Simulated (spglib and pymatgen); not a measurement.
**AlCuSeS structure problem**

This cell was written in a non-standard basis with a shifted origin.

```xyz
8
Lattice="0.0000 -5.4883 0.0000 0.0000 0.0000 10.8694 -2.7369 -2.7441 16.3041" Properties=species:S:1:pos:R:3 pbc="T T T"
Al    -1.8208    -6.3839    21.2982
Al    -1.8208    -3.6397    18.7095
Cu    -1.8208    -3.6397    13.3431
Cu    -1.8208    -6.3839    15.7952
S     -0.5081    -5.0118     9.1345
S     -0.3965    -5.0118     3.6997
Se    -0.4523    -2.2623     6.4171
Se    -0.4523    -2.2730    11.8518
```

Task: What is the symmetry of this crystal? Give space group, standard cell and sites.

Result: Orthorhombic, point group 222, Pearson symbol oI16; the primitive cell holds 8 atoms. Sites, in one of the equivalent choices of origin:

Space group I2₁2₁2₁ (No. 24); a = 5.4738 Å, b = 5.4883 Å, c = 10.8694 Å, α = 90.00°, β = 90.00°, γ = 90.00°

```csv
atom,site,symmetry,x,y,z
Al,4c,..2,0.5000,0.2500,0.1309
Cu,4c,..2,0.0000,0.2500,0.3628
Se,4b,.2.,0.2500,0.0010,0.5000
S,4a,2..,0.7398,0.0000,0.2500
```

Structure: Materials Project mp-1229065, relaxed with DFT. Worked out with spglib and pymatgen to 0.01 Å.
